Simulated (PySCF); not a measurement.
Gas-phase reaction: AlH₃ + 2 AlF₃ = 6 F + 3 AlH

Computed with PySCF (xtb for GFN2) and rigid-rotor harmonic-oscillator thermochemistry at 1 bar. † marks an energy on the PBE0/def2-TZVP geometry and frequencies; other levels use their own. 6-31G* has spherical d functions here. Open shells (unrestricted): F (multiplicity 2, electronic degeneracy 6); the rest are closed-shell singlets. GFN2 has no spin-polarisation term. Spin-orbit splitting is ignored; it lowers the true energy and changes the entropy of F. B3LYP is the form with VWN-RPA correlation. AlH₃: computed as isolated molecules; such fragments, hydroxides, amides, oligomers or adducts are transient or little studied in the gas. The harmonic model lacks anharmonicity and excited electronic states, which grow with temperature; levels with a mode under 35 cm⁻¹ are left out.

ΔH° and ΔS° at 298 K: B3LYP/6-31G* 3373 kJ, 765 J/K; BLYP/def2-TZVP† 3436 kJ, 764 J/K; GFN2-xTB 3677 kJ, 755 J/K; HF/6-31G* 2620 kJ, 769 J/K; M06-2X/def2-TZVP† 3458 kJ, 764 J/K.

Question: With the heat capacities included, give log10 K (1 bar) at 600, 1200, 1800, 2000, 2500 K from B3LYP/6-31G*, BLYP/def2-TZVP†, GFN2-xTB, HF/6-31G*, M06-2X/def2-TZVP†.

Answer: 
| T (K) | B3LYP/6-31G* | BLYP/def2-TZVP† | GFN2-xTB | HF/6-31G* | M06-2X/def2-TZVP† |
|---|---|---|---|---|---|
| 600 | -253.3 | -258.9 | -280.4 | -187.6 | -260.8 |
| 1200 | -106.1 | -108.9 | -120.0 | -73.1 | -109.9 |
| 1800 | -57.1 | -59.0 | -66.6 | -34.9 | -59.6 |
| 2000 | -47.3 | -49.0 | -55.9 | -27.3 | -49.6 |
| 2500 | -29.6 | -31.0 | -36.7 | -13.6 | -31.5 |
